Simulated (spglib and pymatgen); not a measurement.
Film: TmAlPd, Pnma (No. 62), a = 6.7949 Å, b = 4.3835 Å, c = 7.6980 Å, α = β = γ = 90.00°.

Substrate: TiO2, P4₂/mnm (No. 136), a = b = 4.5998 Å, c = 2.9592 Å, α = β = γ = 90.00°; face (110).

How well do low-index faces of TmAlPd match TiO2 (110)? Give a small common cell within about 3 % in length and 1 % in angle.

This is not unique; one that fits is lattice matching after Zur and McGill, cells up to 250 Å², about 3 % in length and 1 % in angle, strain as put on the film; geometry alone, chemistry at the interface ignored.

```tsv
film face	film meshes	substrate meshes	area (Å²)	side 1 (Å)	side 2 (Å)	angle (°)	strain 1 (%)	strain 2 (%)
(100)	7	12	231.0	8.79	26.38	84.6	-0.7	-1.5
(010)	none	–	–	–	–	–	–	–
(001)	none	–	–	–	–	–	–	–
(110)	none	–	–	–	–	–	–	–
```

TiO2: Coordinates from mp-2657 of the Materials Project (computed, not measured).

Structure: Materials Project mp-1095667, relaxed with DFT. (spglib and pymatgen; tolerance 0.01 Å.)
